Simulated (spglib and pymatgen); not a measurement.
# In$_{3}$Co: one structure

The cell below is in an arbitrary setting: basis, origin, orientation and order of atoms are not standard.

```
In3Co
1.0
    6.81488     0.00000     0.00000
    6.81488     6.81488     0.00000
    6.81488     6.81488     7.07717
Co In
4 12
Cartesian
  3.20545   2.15848   0.11239
 13.42777   7.64514   3.65097
  8.69211   5.56592   3.65097
  5.28467   4.23770   0.11239
  8.70178   7.65481   5.36754
  7.65250   3.19809   0.11239
  8.70178   7.65481   1.93440
 11.05994   6.60553   0.11239
 11.05994   6.60553   3.65097
  6.60321   5.55624   5.36754
  6.60321   5.55624   1.93440
 12.10922   8.96368   5.47299
 10.01065   4.24737   1.82895
 14.46738  10.01297   3.65097
 16.82553  11.06225   5.47299
  5.29434   2.14880   1.82895
```

### Question
Reduce this cell to its standard setting and name the space group.

### Answer
Tetragonal, point group 4/mmm, Pearson symbol tP16; the primitive cell holds 16 atoms. Sites, in one of the equivalent choices of origin:

Space group P4₂/mnm (No. 136); a = 6.815 Å, b = 6.815 Å, c = 7.077 Å, α = 90.00°, β = 90.00°, γ = 90.00°

```csv
atom,site,symmetry,x,y,z
In,4c,2/m..,0.0000,0.5000,0.0000
In,8j,..m,0.3460,0.3460,0.2575
Co,4f,m.2m,0.1525,0.1525,0.0000
```

Coordinates from mp-22236 of the Materials Project (computed, not measured). Analysis: spglib and pymatgen, 0.01 Å.
